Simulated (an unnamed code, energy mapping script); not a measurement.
**FeCl: exchange couplings from total energies**

Wanted: the magnetic order of FeCl, its couplings and an estimate of its ordering temperature, by PBE+U (4.5 eV).

Calculated with the unnamed code; PBE with U = 4.5 eV on Fe d, ortho-atomic projectors; plane waves, U on orthogonalised atomic orbitals unless named otherwise, collinear spin, no spin–orbit coupling.

## 1. The starting structure

Symmetry: F-43m, No. 216, cubic system. Conventional cell: a = 5.678 Å, b = 5.678 Å, c = 5.678 Å, α = 90.00°, β = 90.00°, γ = 90.00°. Nearest to Fe lie 4 Cl at 2.46 Å. Nearest to Cl lie 4 Fe at 2.46 Å. invented: CuI (F-43m) with Cl for I, Fe for Cu. Farther neighbours and most contacts between anions are not listed.

This cell was built for the study (invented: CuI (F-43m) with Cl for I, Fe for Cu), not taken from an experiment; the compound need not form in this structure.

The cell was relaxed beforehand in the unnamed code under PBE with U = 4.5 eV on Fe d, ortho-atomic projectors, from parallel moments.

A Hubbard U penalises fractional filling of the shell. It raises the cost of virtual hops to the neighbours, so couplings that rest on such hops usually weaken.

## 2. Which atoms carry moments

One run in the crystal's own cell, under PBE with U = 4.05 eV on Fe d, ortho-atomic projectors, shows which elements keep a moment. Transition or f elements with 0.3 μB or more enter the spin model; moments induced on other atoms do not.

The input, input.yaml:

```yaml
crystal:
  lattice:
    - [0.0, 2.839141712, 2.839141712]
    - [2.839141712, 0.0, 2.839141712]
    - [2.839141712, 2.839141712, 0.0]
  atoms:
    - { symbol: Fe, position: [0.25, 0.25, 0.25], spin: 4.0 }
    - { symbol: Cl, position: [0.0, 0.0, 0.0] }
magnetization:
  spin_polarized: true
kpoints:
  mp_grid: { grid: [8, 8, 8] }
hamiltonian:
  xc: pbe
  hubbard:
    sites: [{ species: Fe, l: d, u_eff: 4.05 }]
    projectors: ortho-atomic
scf:
  occupations: { method: fermi_dirac, width: 0.05 }
output:
  eigenvalues: true
```

Launch:

```sh
$ dft run input.yaml --threads 4 --pin off --max-ram 8192MiB --backend cpu --events-out ev --progress --plain --runs-dir out
```

Numbers of over 12 decimals in the logs are rounded to 6 here.

The log of the run:

```text
Engine: dft, aarch64-unknown-linux-gnu
Pseudopotentials: kind: paw
Pseudopotential: Fe, paw, valence charge 16, recommended cutoff 420 eV (normal), Fe.paw
Pseudopotential: Cl, paw, valence charge 7, recommended cutoff 420 eV (normal), Cl.paw
Functional definition: PBE
  parameter kappa = 0.804
  parameter beta = 0.066725
  exchange = pbe_x(kappa = kappa, mu = beta*pi^2/3)
  correlation = pbe_c(beta = beta)
Crystal: 2 atoms, lattice volume = 45.771 Å³
Basis set: ecut = 420 eV, 893 PW (Γ)
Bands: 18, of which v1, the nominal top of the filled ones, is band 12 counted from 1 (11 counted from 0)
Symmetry: 24 space group operations
Space group: F-43m (ITA 216), of the structure as read, at distance tolerance 3.6e-5 Å
Magnetic group: BNS 216.74 (UNI 1576), of the structure as read, at distance tolerance 3.6e-5 Å
k-points: 29 of 512 (time reversal used)
Non-local potential: Fe, projectors of the file, l = 0: 3, l = 1: 2, l = 2: 3, l = 3: 1
Non-local potential: Cl, projectors of the file, l = 0: 2, l = 1: 2, l = 2: 2
PAW form: soft (Blöchl's): semilocal exchange-correlation on the pseudo side does not see the compensation charge
PAW one-centre angular grid: Fe, 590 points (default); XC on 64 Gauss nodes
PAW one-centre angular grid: Cl, 110 points (default); XC on 64 Gauss nodes
Initial density: superposition of atomic densities (chi_scale 0.1, normalization cell, long waves kept (reshape's long-wave potential 0.00 eV rms))
Starting moments: Σ|m| = 4 μB on 1 of 2 sites
Initial wavefunctions: pseudopotential atomic-orbital guess
Functional: x = pbe(κ = 0.804, μ = 0.219515), c = pbe(β = 0.066725)
SCF iter   1: F=—  HF=-5560.958008 eV  |F-HF|=—  |Δ(HF+E_count)|=         —  Δρ=1.79e-1 (↑4.83e-2 ↓1.79e-1)  dr2=2.43e1  dr2_m=1.96e0  M=3.000 μB ∫|m|=3.000 μB  β_m=0.30  ethr=3.10e-3  ⟨swp⟩=5.5  Hψ=4937  notcnv=0
preconditioner: auto → Kerker (q_TF=auto, 2.433 Å⁻¹)  [metal: Δε(μ)=0.011 eV  Ē_g=11.640 eV  σ=0.050 eV  W_gap=0.06  n_scr=14 (ndim 8)  ℏωp=21.3 eV  f_vac=0.023  D(μ)=4.95/eV (n_scr^D=58)]
spin=Collinear: Kerker preconditioning applied to the charge; magnetization (m = ρ↑ − ρ↓) channel mixes plain (no charge-response kernel on spin).
SCF iter   2: F=—  HF=-5557.489265 eV  |F-HF|=—  |Δ(HF+E_count)|=    3.47e0  Δρ=6.18e-2 (↑2.79e-2 ↓6.18e-2)  dr2=2.54e0  dr2_m=5.09e-1  M=3.050 μB ∫|m|=3.060 μB  β_m=0.30  ethr=3.10e-3  ⟨swp⟩=3.1  Hψ=2784  notcnv=0  defer=61
SCF iter   3: F=—  HF=-5557.610819 eV  |F-HF|=—  |Δ(HF+E_count)|=   1.22e-1  Δρ=4.62e-2 (↑2.89e-2 ↓4.62e-2)  dr2=7.77e-1  dr2_m=3.95e-1  M=3.062 μB ∫|m|=3.085 μB  β_m=0.30  ethr=3.10e-3  ⟨swp⟩=2.3  Hψ=1909  notcnv=0  defer=51
[...]
SCF iter  15: F=—  HF=-5558.830808 eV  |F-HF|=—  |Δ(HF+E_count)|=   1.03e-5  Δρ=3.09e-5 (↑3.09e-5 ↓2.54e-5)  dr2=1.66e-6  dr2_m=1.47e-7  M=3.002 μB ∫|m|=3.019 μB  β_m=0.93  ethr=6.89e-8  ⟨swp⟩=2.5  Hψ=1484  notcnv=0  defer=64
SCF iter  16: F=—  HF=-5558.830811 eV  |F-HF|=—  |Δ(HF+E_count)|=   2.80e-6  Δρ=1.04e-5 (↑1.04e-5 ↓7.97e-6)  dr2=1.31e-7  dr2_m=1.69e-9  M=3.002 μB ∫|m|=3.019 μB  β_m=0.97  ethr=7.22e-9  ⟨swp⟩=2.0  Hψ=1378  notcnv=0  defer=64
SCF iter  17: F=-5558.830811 eV  HF=-5558.830811 eV  |F-HF|=4.50e-9  |Δ(HF+E_count)|=   1.79e-7  Δρ=2.10e-6 (↑2.10e-6 ↓1.30e-6)  dr2=4.37e-9  dr2_m=1.75e-10  M=3.002 μB ∫|m|=3.019 μB  ethr=4.35e-10  ⟨swp⟩=7.3  Hψ=4237  notcnv=0
SCF 1 converged in 17 iterations: F = -5558.830811 eV  dr2 = 4.37e-9
[...]
Symmetry: 4 space group operations
k-points: 78 of 512 (time reversal used)
[...]
Starting moments: Σ|m| = 4 μB on 1 of 2 sites; this step starts from the density that it was given
[...]
SCF 2 converged in 4 iterations: F = -5558.830811 eV  dr2 = 4.02e-9
an SCF along what the orbitals of the run's state read of its open shells (or to have them read: on a GPU, or by another smearing), with 20 of the crystal's symmetry operations given up (78 k-points in place of 29), reached no lower state that the run goes on to. This is no proof of a minimum
SCF converged after 17 iterations
Magnetization: 3.0021 μB (13.0011 up, 9.9989 down)
Absolute magnetization: 3.0174 μB (∫|ρ↑−ρ↓|, with the PAW one-centre terms)
Spin contamination: 0.0084 ħ² per cell (⟨S²⟩ above its minimum at these occupations)
Per-site moments (μB) at R_I (Å): [(2.705545, 1.014242), (0.015332, 1.014242)]
Free energy (F): -5558.830811 eV
Harris-Foulkes:  -5558.830811 eV  (|F-HF|=4.50e-9)
Internal energy: -5558.830329 eV  (E = F + TS)
E sigma→0 (E₀):  -5558.830570 eV
Entropy (-TS):   -0.000482 eV (-0.241 meV/atom)
Fermi energy:    6.549603 eV
--- Per-component energies (eV) ---
  E_band       = -401.179337
  E_kinetic    = 509.713875
  E_local      = -3569.831312  (includes V_loc(G=0)·N_el)
  E_nonlocal   = 264.534090
  E_hartree    = 1494.010924
  E_xc         = -220.575410
  E_vxc        = -267.781612  (∫ρ·V_xc dr)
  E_hubbard    = 0.450979  (on-site DFT+U / exact-exchange correction)
  E_vhub       = -13.199216  (the Hubbard potential's part of the band-sum identity)
  E_paw        = -2036.276211  (= ΣΔE_a)
  E_vpaw       = -312.639524  (= ΣTr[D̂ρ^β])
  E_aug_tail   = 0.000896  (compensation charges beyond the density's cutoff)
  E_ewald      = -2000.858161
  E_smearing   = -0.000482  (= −TS)
  E_closure    = -0.000000  (closes the sum)
  Σ components = -5558.830811   (vs F -5558.830811, Δ=0.00e0)
--- Band table (eV; the first three rows and the last of 58) ---
  k-point 0 ↑: bands = [... 8 lower, 4.4889, 4.4889, 5.5338, 5.5338, 5.5338, 6.5418, 12.9665, 12.9665, ... 2 higher]
  k-point 1 ↑: bands = [... 8 lower, 4.4441, 4.4441, 5.1456, 5.4885, 5.4885, 7.1098, 12.6051, 13.1326, ... 2 higher]
  k-point 2 ↑: bands = [... 8 lower, 4.3667, 4.3667, 4.5182, 5.3554, 5.3554, 8.1247, 12.0782, 13.3940, ... 2 higher]
  k-point 28 ↓: bands = [... 8 lower, 6.2155, 6.2525, 9.1828, 10.9053, 11.1818, 12.2610, 12.9527, 13.7737, ... 2 higher]
Occupation matrices written to <dir>
```

It took 6.3 s on 4 threads of Arm Neoverse V2, shared host; peak memory 0.6 GiB; 23 s of CPU time.

Reading the cycles: dr2 is the Hartree energy of the density residual (eV), the measure of convergence; HF is the Harris–Foulkes estimate of the energy, which meets the free energy F at convergence.

Spin moment in the sphere by atom:

```
atom  spin moment in the sphere (μB)
 Fe1                            2.71
 Cl2                            0.02
```

The run ends ferromagnetic; Fe carries the moments.

## 3. One set of occupation matrices for all orders

A corrected shell can settle in several orbital fillings. One parallel run, with an occupation width a fifth wider than the orders use, therefore is to supply the occupation matrices. All orders start from them.

input.yaml, the sections that differ from step 2:

```yaml
hamiltonian:
  xc: pbe
  hubbard:
    sites: [{ species: Fe, l: d, u_eff: 4.5 }]
    projectors: ortho-atomic
scf:
  occupations: { method: fermi_dirac, width: 0.06 }
# crystal, magnetization, kpoints, output: as in step 2
```

The log of the run:

```text
[...]
Crystal: 2 atoms, lattice volume = 45.771 Å³
Basis set: ecut = 420 eV, 893 PW (Γ)
Bands: 18, of which v1, the nominal top of the filled ones, is band 12 counted from 1 (11 counted from 0)
Symmetry: 24 space group operations
[...]
k-points: 29 of 512 (time reversal used)
[...]
Starting moments: Σ|m| = 4 μB on 1 of 2 sites
[...]
SCF iter   1: F=—  HF=-5560.568024 eV  |F-HF|=—  |Δ(HF+E_count)|=         —  Δρ=1.75e-1 (↑4.81e-2 ↓1.75e-1)  dr2=2.33e1  dr2_m=1.84e0  M=3.000 μB ∫|m|=3.000 μB  β_m=0.30  ethr=3.10e-3  ⟨swp⟩=5.3  Hψ=4903  notcnv=0
[...]
SCF iter  17: F=-5558.781914 eV  HF=-5558.781914 eV  |F-HF|=6.08e-9  |Δ(HF+E_count)|=   1.72e-7  Δρ=2.16e-6 (↑2.16e-6 ↓1.46e-6)  dr2=5.30e-9  dr2_m=1.41e-10  M=3.001 μB ∫|m|=3.019 μB  ethr=4.35e-10  ⟨swp⟩=7.0  Hψ=4247  notcnv=0
SCF 1 converged in 17 iterations: F = -5558.781914 eV  dr2 = 5.30e-9
[...]
Symmetry: 4 space group operations
k-points: 78 of 512 (time reversal used)
[...]
SCF 2 converged in 4 iterations: F = -5558.781914 eV  dr2 = 2.03e-9
[...]
SCF converged after 17 iterations
Magnetization: 3.0011 μB (13.0005 up, 9.9995 down)
Absolute magnetization: 3.0175 μB (∫|ρ↑−ρ↓|, with the PAW one-centre terms)
[...]
Per-site moments (μB) at R_I (Å): [(2.706830, 1.014242), (0.012699, 1.014242)]
Free energy (F): -5558.781914 eV
[...]
Internal energy: -5558.781568 eV  (E = F + TS)
E sigma→0 (E₀):  -5558.781741 eV
Entropy (-TS):   -0.000346 eV (-0.173 meV/atom)
Fermi energy:    6.489701 eV
[...]
--- Band table (eV; the first three rows and the last of 58) ---
  k-point 0 ↑: bands = [... 8 lower, 4.3101, 4.3101, 5.4318, 5.4318, 5.4318, 6.5492, 12.9720, 12.9720, ... 2 higher]
  k-point 1 ↑: bands = [... 8 lower, 4.2673, 4.2673, 5.0346, 5.3825, 5.3825, 7.1150, 12.6104, 13.1381, ... 2 higher]
  k-point 2 ↑: bands = [... 8 lower, 4.1932, 4.1932, 4.3800, 5.2410, 5.2410, 8.1318, 12.0835, 13.3995, ... 2 higher]
  k-point 28 ↓: bands = [... 8 lower, 6.0395, 6.0945, 9.3200, 11.1176, 11.4107, 12.2686, 13.0654, 13.8029, ... 2 higher]
Occupation matrices written to <dir>
```

Wall time 6 s (4 threads); peak memory 0.6 GiB; 22 s of CPU time.

This step gave:

- final state: ferromagnetic
- electrons in the corrected shells: 6.964 e
- largest moment: 2.707 μB

## 4. Parallel start in cell A (4 atoms)

Each cell gets its own parallel run on the same mesh, so that most of the mesh error cancels in the differences.

The input, input.yaml:

```yaml
crystal:
  lattice:
    - [0.0, -2.839141712, -2.839141712]
    - [0.0, 2.839141712, -2.839141712]
    - [5.678283424, 0.0, 0.0]
  atoms:
    - { symbol: Fe, position: [0.0, 0.5, 0.75], spin: 4.0 }
    - { symbol: Fe, position: [0.5, 0.0, 0.25], spin: 4.0 }
    - { symbol: Cl, position: [0.5, 0.5, 0.5] }
    - { symbol: Cl, position: [0.0, 0.0, 0.0] }
magnetization:
  spin_polarized: true
kpoints:
  mp_grid: { grid: [7, 7, 5] }
hamiltonian:
  xc: pbe
  hubbard:
    sites:
      - { species: Fe, l: d, u_eff: 4.5 }
      - { site: 0, l: d, u_eff: 4.5, starting_ns: [{ spin: up, occupation_matrix: fe1_major }, { spin: down, occupation_matrix: fe1_minor }] }
      - { site: 1, l: d, u_eff: 4.5, starting_ns: [{ spin: up, occupation_matrix: fe1_major }, { spin: down, occupation_matrix: fe1_minor }] }
    projectors: ortho-atomic
    occupation_matrices:
      fe1_major:
        matrix:
          - [0.986, 0.0, 0.0, 0.0, 0.0]
          - [0.0, 0.987, 0.0, 0.0, 0.0]
          - [0.0, 0.0, 0.987, 0.0, 0.0]
          - [0.0, 0.0, 0.0, 0.986, 0.0]
          - [0.0, 0.0, 0.0, 0.0, 0.987]
      fe1_minor:
        matrix:
          - [0.97, 0.0, 0.0, 0.0, 0.0]
          - [0.0, 0.03, 0.0, 0.0, 0.0]
          - [0.0, 0.0, 0.03, 0.0, 0.0]
          - [0.0, 0.0, 0.0, 0.97, 0.0]
          - [0.0, 0.0, 0.0, 0.0, 0.03]
scf:
  occupations: { method: fermi_dirac, width: 0.05 }
output:
  eigenvalues: true
  write_density: true
  write_potential: true
  elf: true
  volumetric_format: npy
```

The log of the run:

```text
[...]
Crystal: 4 atoms, lattice volume = 91.542 Å³
Basis set: ecut = 420 eV, 1827 PW (Γ)
Bands: 33, of which v1, the nominal top of the filled ones, is band 23 counted from 1 (22 counted from 0)
Symmetry: 16 space group operations
[...]
k-points: 30 of 245 (time reversal used)
[...]
Starting moments: Σ|m| = 8 μB on 2 of 4 sites
[...]
SCF iter   1: F=—  HF=-11126.062738 eV  |F-HF|=—  |Δ(HF+E_count)|=         —  Δρ=1.70e-1 (↑4.81e-2 ↓1.70e-1)  dr2=4.06e1  dr2_m=3.63e0  M=6.000 μB ∫|m|=6.006 μB  β_m=0.30  ethr=3.10e-3  ⟨swp⟩=7.2  Hψ=8356  notcnv=0
[...]
spin=Collinear: Resta preconditioning applied to the charge; magnetization (m = ρ↑ − ρ↓) channel mixes plain (no charge-response kernel on spin).
SCF iter   2: F=—  HF=-11118.065137 eV  |F-HF|=—  |Δ(HF+E_count)|=    8.00e0  Δρ=7.65e-2 (↑2.97e-2 ↓7.65e-2)  dr2=4.99e0  dr2_m=1.74e0  M=6.000 μB ∫|m|=6.027 μB  β_m=0.30  ethr=3.10e-3  ⟨swp⟩=3.3  Hψ=4921  notcnv=0  defer=186
[...]
SCF iter  13: F=-11117.563957 eV  HF=-11117.563957 eV  |F-HF|=3.72e-8  |Δ(HF+E_count)|=   7.79e-7  Δρ=6.70e-6 (↑6.70e-6 ↓3.04e-6)  dr2=7.28e-8  dr2_m=3.09e-9  M=6.001 μB ∫|m|=6.037 μB  ethr=2.17e-10  ⟨swp⟩=8.2  Hψ=8220  notcnv=0
SCF 1 converged in 13 iterations: F = -11117.563957 eV  dr2 = 7.28e-8
[...]
SCF converged after 13 iterations
Magnetization: 6.0010 μB (26.0005 up, 19.9995 down)
Absolute magnetization: 6.0343 μB (∫|ρ↑−ρ↓|, with the PAW one-centre terms)
[...]
Per-site moments (μB) at R_I (Å): [(2.706532, 1.014242), (2.706532, 1.014242), (0.012638, 1.014242), (0.012638, 1.014242)]
Free energy (F): -11117.563957 eV
[...]
Internal energy: -11117.563649 eV  (E = F + TS)
E sigma→0 (E₀):  -11117.563803 eV
Entropy (-TS):   -0.000307 eV (-0.077 meV/atom)
Fermi energy:    6.450717 eV
[...]
--- Specified on-site occupations, and those of the state reported ---
  electrons in the specified blocks: 13.9260 specified, 13.9282 found
  site 0 (l=d) ↓: largest change of an orbital's occupation 0.0004; electrons 2.0300 specified, 2.0306 found; spectral distance 0.0007
[...]
site 0 (l=d) ↑: largest change of an orbital's occupation 0.0002; electrons 4.9330 specified, 4.9335 found; spectral distance 0.0003
[...]
--- Band table (eV; the first three rows and the last of 60) ---
  k-point 0 ↑: bands = [... 19 lower, 4.3109, 4.3109, 4.5392, 4.5664, 5.4322, 5.4322, 5.4323, 6.5497, ... 6 higher]
  k-point 1 ↑: bands = [... 19 lower, 4.2045, 4.3347, 4.5415, 4.6362, 5.2526, 5.2978, 5.2978, 7.0646, ... 6 higher]
  k-point 2 ↑: bands = [... 19 lower, 4.4768, 4.5172, 4.5172, 4.8477, 4.9492, 4.9492, 5.0491, 8.0770, ... 6 higher]
  k-point 29 ↓: bands = [... 19 lower, 6.0796, 9.3564, 9.3751, 11.1520, 11.1522, 11.3861, 11.4133, 12.0265, ... 6 higher]
Occupation matrices written to <dir>
```

Elapsed: 6.6 s, on 4 threads; peak memory 0.43 GiB.

Spin moment in the sphere by atom:

```
atom  spin moment in the sphere (μB)
 Fe1                            2.71
 Fe2                            2.71
 Cl3                            0.01
 Cl4                            0.01
```

The run ends ferromagnetic.

Spin density in the ac plane of the conventional cell at fractional y = 0.000, with atoms of Cl within 0.2 Å of it.

Ten even steps from '0' (-2.06 × 1e-3 e/Å³) to '9' (9.16 × 1e-3 e/Å³), each cell a mean:
```
6523677666774235
4224798768986323
2222589768963222
4551057656620354
6784124334312687
6898422222236997
6787522453246886
5666424665235666
6677523565236776
6898522342247987
6896322222225897
5662035445510576
3431268667841243
2223699768984222
5324788667885324
6523566656664246
```
Columns run along a (5.7 Å), rows up along c (5.7 Å), edges of the conventional cell, whose origin can differ from the input's. Atoms in or near the plane, at fractional coordinates: Cl at (0.50, 0.50), Cl at (0.00, 0.00).

ELF in the ac plane of the conventional cell at fractional y = 0.000, with atoms of Cl within 0.2 Å of it. It is the smooth field of the valence electrons, not physical close to the nuclei.

Ten even steps from '0' (0.01) to '9' (0.85), each cell a mean:
```
6997200000015997
9985100000013799
9852100000011379
5421111232111135
1111125776311111
0001258999731000
0001489989962000
0001599648973000
0001599769972000
0001379999851000
0001137998521000
3211113554211112
7631111111111257
9973100000012589
8996200000014899
4897300000015996
```
Columns run along a (5.7 Å), rows up along c (5.7 Å), edges of the conventional cell, whose origin can differ from the input's. Atoms in or near the plane, at fractional coordinates: Cl at (0.50, 0.50), Cl at (0.00, 0.00).

(Part 1 of 3 ends here.)

[Logs and program files are shortened in this print: banners, set-up blocks, solver, clock and traceback lines can be left out without a mark of their own.]

[Logs are printed without paths, hosts, clocks, repeated set-up lines and the standing remarks that a program may print on its own settings, such as how far it seeks lower states.]

[Hosts, paths, dates, database ids (printed as entryN), source tags and the programs' standing remarks are cut or masked in the printed files.]

[Where a cell is said to come from a database of computed structures, the database is the Materials Project.]
